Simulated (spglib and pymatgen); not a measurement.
Film: Sr2H3I, P-3m1 (No. 164), a = b = 4.2427 Å, c = 7.6828 Å, α = β = 90.00°, γ = 120.00°.

Substrate: GaN, P6₃mc (No. 186), a = b = 3.1889 Å, c = 5.1924 Å, α = β = 90.00°, γ = 120.00°; face (001).

Task: How well do low-index faces of Sr2H3I match GaN (001)? Give a small common cell within about 3 % in length and 1 % in angle.

Result: Several could match; the one computed here: lattice matching after Zur and McGill, cells up to 250 Å², about 3 % in length and 1 % in angle, strain as put on the film; geometry alone, chemistry at the interface ignored.

| film face | film meshes | substrate meshes | area (Å²) | side 1 (Å) | side 2 (Å) | angle (°) | strain 1 (%) | strain 2 (%) |
|---|---|---|---|---|---|---|---|---|
| (001) | 4 | 7 | 61.6 | 8.44 | 8.44 | 60.0 | -0.6 | -0.6 |
| (100) | none | – | – | – | – | – | – | – |
| (110) | none | – | – | – | – | – | – | – |
| (012) | 4 | 21 | 184.9 | 8.44 | 22.32 | 79.1 | -0.6 | +3.0 |

GaN: Structure: Materials Project mp-804, relaxed with DFT.

Structure: Materials Project mp-1019269, relaxed with DFT. By spglib and pymatgen, symprec 0.01 Å.
